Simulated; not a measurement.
Species: H2BrGe, SMILES `[GeH2][Br]` (charge 0, multiplicity 2), formula H₂BrGe.

How many basis functions does frozen-core CCSD(T)/cc-pVTZ // B3LYP-D3(BJ)/def2-SVP use, how many core orbitals are frozen, and how many electrons are correlated?

114 basis functions and 18 frozen orbitals, which leaves 33 correlated electrons (filled d shells below the valence shell are correlated). Core time is of the order of seconds.
